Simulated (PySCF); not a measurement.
Gas-phase reaction: InH + Br2 → InBr + HBr

Method: PySCF energies plus ideal-gas RRHO corrections (1 bar). † marks an energy on the PBE0/def2-TZVP geometry and frequencies. MP2 and CCSD(T) freeze the core. All species are closed-shell singlets. B3LYP is the form with VWN-RPA correlation. In: scalar-relativistic def2 core potential, no spin-orbit coupling. Br: all electrons, no relativistic terms. InH: computed as isolated molecules; such fragments, hydroxides, amides, oligomers or adducts are transient or little studied in the gas. MP2 isn't extrapolated to the basis-set limit; its ΔH°(298 K) is -337.2 kJ in def2-SVP and -332.8 kJ in def2-TZVPP. CCSD(T) isn't extrapolated to the basis-set limit; its ΔH°(298 K) is -320.1 kJ in def2-SVP and -314.3 kJ in def2-TZVPP. The harmonic model lacks anharmonicity and excited electronic states, which grow with temperature; levels with a mode under 35 cm⁻¹ are left out.

ΔH° and ΔS° at 298 K: B3LYP/def2-TZVP† -303 kJ, 6 J/K; CCSD(T)/def2-TZVPP† -314 kJ, 6 J/K; MP2/def2-SVP† -337 kJ, 6 J/K.

**Question.** With the heat capacities included, give log10 K (1 bar) at 500, 600, 1400, 1800, 2000 K from B3LYP/def2-TZVP†, CCSD(T)/def2-TZVPP†, MP2/def2-SVP†.

**Answer.** 
| T (K) | B3LYP/def2-TZVP† | CCSD(T)/def2-TZVPP† | MP2/def2-SVP† |
|---|---|---|---|
| 500 | 32.0 | 33.1 | 35.5 |
| 600 | 26.7 | 27.7 | 29.6 |
| 1400 | 11.6 | 12.0 | 12.8 |
| 1800 | 9.0 | 9.3 | 10.0 |
| 2000 | 8.1 | 8.4 | 9.0 |
